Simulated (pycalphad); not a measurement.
An equivalent pycalphad script:

```python
from pycalphad import Database, equilibrium, calculate, variables as v
import numpy as np
db = Database('COST507.tdb')
comps = ['AL', 'ZN', 'SN', 'VA']
phases = ['BCT_A5', 'FCC_A1', 'HCP_ZN', 'LIQUID']
eq = equilibrium(db, comps, phases, {v.X('ZN'): 0.005, v.X('SN'): 0.0186, v.T: np.arange(1100, 349, -20), v.P: 101325, v.N: 1}, output=['HM', 'SM'])
```

Source of the numbers: pycalphad with the COST 507 light-alloy database (1999); pressure 1 atm. The data set is of 1999 and partly superseded. Amounts are mole fractions of atoms.

Results at three of the temperatures:

```
T = 1020.00 K, P = 101325 Pa, N = 1 mol of atoms
G = -45544 J/mol, H = 31949 J/mol, S = 75.97 J/(mol K)  (SER reference)
chemical potentials (J/mol): Al -44345, Zn -98975, Sn -94129
phase             fraction      x(Al)      x(Zn)      x(Sn)
LIQUID              1.0000     0.9764     0.0050     0.0186
```

```
T = 800.00 K, P = 101325 Pa, N = 1 mol of atoms
G = -30852 J/mol, H = 14284 J/mol, S = 56.42 J/(mol K)  (SER reference)
chemical potentials (J/mol): Al -30214, Zn -64902, Sn -55195
phase             fraction      x(Al)      x(Zn)      x(Sn)
FCC_A1              0.9734     0.9938     0.0047     0.0015
LIQUID              0.0266     0.3392     0.0163     0.6445
```

```
T = 360.00 K, P = 101325 Pa, N = 1 mol of atoms
G = -10543 J/mol, H = 1606 J/mol, S = 33.75 J/(mol K)  (SER reference)
chemical potentials (J/mol): Al -10351, Zn -18158, Sn -18595
phase             fraction      x(Al)      x(Zn)      x(Sn)
FCC_A1              0.9814     0.9949     0.0051   3.36e-07
BCT_A5              0.0186   0.000975   0.000988     0.9980
```

Changes of the phase set, refined by bisection:

```json
[
 {"T (°C)": "647.1", "phases above": "liquid", "phases below": "fcc + liquid"},
 {"T (°C)": "225.8", "phases above": "fcc + liquid", "phases below": "bct (Sn) + fcc + liquid"},
 {"T (°C)": "225.6", "phases above": "bct (Sn) + fcc + liquid", "phases below": "bct (Sn) + fcc"}
]
```

FCC_A1 is fcc; BCT_A5 is bct (Sn).
